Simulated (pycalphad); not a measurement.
**Phase fractions of Mg-1.209Cu-1.4Li (wt.%)**

CALPHAD calculation (pycalphad, COST 507 light-alloy database (1999)), 1 atm. The data set is of 1999 and partly superseded. Not assessed as a whole: an extrapolation from subsystems, which can miss ternary compounds. Phase fractions are per mole of atoms. Kinetics are ignored, which matters at the lower temperatures.

| T (K) | LIQUID | HCP_A3 | CUMG2 |
|---|---|---|---|
| 910 | 1.000 | - | - |
| 870 | 0.090 | 0.910 | - |
| 830 | 0.043 | 0.957 | - |
| 790 | ? | ? | - |
| 750 | - | ? | ? |
| 710 | - | 0.987 | 0.013 |
| 670 | - | 0.987 | 0.013 |
| 630 | - | 0.987 | 0.013 |
| 590 | - | 0.987 | 0.013 |
| 550 | - | 0.987 | 0.013 |
| 510 | - | 0.987 | 0.013 |
| 470 | - | 0.987 | 0.013 |
| 430 | - | 0.987 | 0.013 |
| 390 | - | 0.987 | 0.013 |
| 350 | - | 0.987 | 0.013 |

**Question.** What belongs in the gaps?

**Answer.** 
- 790, LIQUID: 0.029
- 790, HCP_A3: 0.971
- 750, HCP_A3: 0.988
- 750, CUMG2: 0.012

Database names, with the compositions (at.%) that they take in these runs: CUMG2: Mg 67 Cu 33. HCP_A3 is hcp.
